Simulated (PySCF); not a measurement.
Gas-phase reaction: 4 AlH + 4 HCl → 2 AlHCl2 + Al2H6

Energies from PySCF, thermal terms from the rigid-rotor harmonic-oscillator model, ideal gas at 1 bar. 6-31G* has spherical d functions here. All species are closed-shell singlets. B3LYP is the form with VWN-RPA correlation. AlHCl2, Al2H6: computed as isolated molecules; such fragments, hydroxides, amides, oligomers or adducts are transient or little studied in the gas. The harmonic model lacks anharmonicity and excited electronic states, which grow with temperature; levels with a mode under 35 cm⁻¹ are left out.

ΔH° and ΔS° at 298 K: B3LYP/6-31G* -1205 kJ, -646 J/K; HF/6-31G* -1208 kJ, -650 J/K; PBE/def2-SVP -1253 kJ, -644 J/K.

### Question
With the heat capacities included, give log10 K (1 bar) at 500, 800, 1000, 1400, 2500 K from B3LYP/6-31G*, HF/6-31G*, PBE/def2-SVP.

### Answer
| T (K) | B3LYP/6-31G* | HF/6-31G* | PBE/def2-SVP |
|---|---|---|---|
| 500 | 92.1 | 92.1 | 97.2 |
| 800 | 44.9 | 44.8 | 48.2 |
| 1000 | 29.3 | 29.1 | 32.0 |
| 1400 | 11.7 | 11.4 | 13.6 |
| 2500 | -7.1 | -7.5 | -6.0 |
